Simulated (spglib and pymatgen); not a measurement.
# PrCuSe₂ in P2₁/c

Space group P2₁/c (No. 14); a = 6.771 Å, b = 7.521 Å, c = 7.219 Å, α = γ = 90.00°, β = 96.82°

```tsv
atom	site	symmetry	x	y	z
Pr	4e	1	0.6915	0.4520	0.2997
Cu	4e	1	0.0665	0.3403	0.0470
Se	4e	1	0.4135	0.2765	0.0019
Se	4e	1	0.0949	0.6129	0.2771
```

Generate every atomic position in the conventional cell.

16 atoms, in fractional coordinates:

| atom | x | y | z |
|---|---|---|---|
| Pr | 0.3085 | 0.5480 | 0.7003 |
| Pr | 0.3085 | 0.9520 | 0.2003 |
| Pr | 0.6915 | 0.0480 | 0.7997 |
| Pr | 0.6915 | 0.4520 | 0.2997 |
| Cu | 0.0665 | 0.1597 | 0.5470 |
| Cu | 0.0665 | 0.3403 | 0.0470 |
| Cu | 0.9335 | 0.6597 | 0.9530 |
| Cu | 0.9335 | 0.8403 | 0.4530 |
| Se | 0.4135 | 0.2235 | 0.5019 |
| Se | 0.4135 | 0.2765 | 0.0019 |
| Se | 0.5865 | 0.7235 | 0.9981 |
| Se | 0.5865 | 0.7765 | 0.4981 |
| Se | 0.0949 | 0.6129 | 0.2771 |
| Se | 0.0949 | 0.8871 | 0.7771 |
| Se | 0.9051 | 0.1129 | 0.2229 |
| Se | 0.9051 | 0.3871 | 0.7229 |

Structure: Materials Project mp-11792, relaxed with DFT. Analysis: spglib and pymatgen, 0.01 Å.
